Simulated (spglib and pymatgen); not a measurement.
Space group I4/mmm (No. 139); a = 4.0278 Å, b = 4.0278 Å, c = 19.8069 Å, α = 90.00°, β = 90.00°, γ = 90.00°

```json
[
 {"atom": "Ce", "site": "2a", "symmetry": "4/mmm", "x": "0.0000", "y": "0.0000", "z": "0.0000"},
 {"atom": "Ce", "site": "4e", "symmetry": "4mm", "x": "0.0000", "y": "0.0000", "z": "0.1826"},
 {"atom": "Ta", "site": "4e", "symmetry": "4mm", "x": "0.0000", "y": "0.0000", "z": "0.4003"},
 {"atom": "N", "site": "8g", "symmetry": "2mm.", "x": "0.0000", "y": "0.5000", "z": "0.0826"},
 {"atom": "N", "site": "4e", "symmetry": "4mm", "x": "0.0000", "y": "0.0000", "z": "0.3013"}
]
```

The cell is strained by +2 % along [110]; perpendicular directions and fractional coordinates are kept.

Question: Which space group has the crystal after this change?

Answer: Orthorhombic, point group mmm (order 8, from 16), Pearson symbol oF44. Sites in one of the equivalent settings:

Space group Fmmm (No. 69); a = 5.6962 Å, b = 5.8101 Å, c = 19.8069 Å, α = β = γ = 90.00°

```json
[
 {"atom": "Ce", "site": "4a", "symmetry": "mmm", "x": "0.0000", "y": "0.0000", "z": "0.0000"},
 {"atom": "Ce", "site": "8i", "symmetry": "mm2", "x": "0.0000", "y": "0.0000", "z": "0.1826"},
 {"atom": "Ta", "site": "8i", "symmetry": "mm2", "x": "0.0000", "y": "0.0000", "z": "0.4003"},
 {"atom": "N", "site": "16j", "symmetry": "..2", "x": "0.2500", "y": "0.2500", "z": "0.0826"},
 {"atom": "N", "site": "8i", "symmetry": "mm2", "x": "0.0000", "y": "0.0000", "z": "0.3013"}
]
```

Structure: Materials Project mp-867221, relaxed with DFT. Worked out with spglib and pymatgen to 0.01 Å.
